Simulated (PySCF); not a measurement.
(1-fluorocyclopropyl)methanol (C4H7FO), SMILES OCC1(F)CC1.

Coordinates come from a PBE-D3(BJ)/def2-SVP optimisation. Other conformers were not sampled.

Calculation: PySCF 2.14.0 with PBE-D3(BJ)/def2-SVP.

No scaling factor is applied to the harmonic values.

```tsv
mode	ν (cm⁻¹)	IR (km/mol)	moving atoms (share of kinetic energy)
1	100	4.8	O 34 %, C 25 %, H 23 %, F 18 %
2	199	3.5	O 31 %, C 30 %, H 26 %, F 14 %
3	311	11.3	H 52 %, C 36 %, F 11 %
4	324	9.3	H 34 %, C 27 %, F 26 %, O 14 %
5	411	37.6	C 35 %, H 32 %, F 28 %
6	421	79.0	H 72 %, C 13 %, F 10 %
7	537	14.4	C 54 %, H 21 %, O 18 %
8	725	13.5	H 51 %, C 33 %, F 15 %
9	743	7.8	H 68 %, C 25 %
10	848	7.0	H 70 %, C 21 %
11	879	4.2	H 61 %, C 36 %
12	908	19.9	H 49 %, C 34 %, F 16 %
13	964	14.5	H 59 %, C 39 %
14	1005	18.1	H 52 %, C 46 %
15	1018	8.9	C 49 %, H 49 %
16	1032	29.4	C 74 %, H 24 %
17	1074	112.0	C 41 %, O 40 %, H 19 %
18	1130	0.1	H 77 %, C 23 %
19	1166	8.4	H 76 %, C 20 %
20	1258	44.3	C 59 %, H 36 %
21	1308	26.3	H 68 %, C 31 %
22	1334	9.0	H 71 %, C 24 %
23	1366	3.3	H 91 %, C 8 %
24	1387	64.5	H 74 %, C 22 %
25	1419	1.8	H 91 %, C 9 %
26	1456	10.9	C 65 %, H 34 %
27	2894	67.7	H 93 %
28	3027	18.4	H 91 %, C 9 %
29	3064	5.4	H 95 %
30	3069	2.9	H 95 %
31	3160	0.6	H 89 %, C 11 %
32	3171	2.3	H 89 %, C 11 %
33	3687	31.4	H 94 %
```
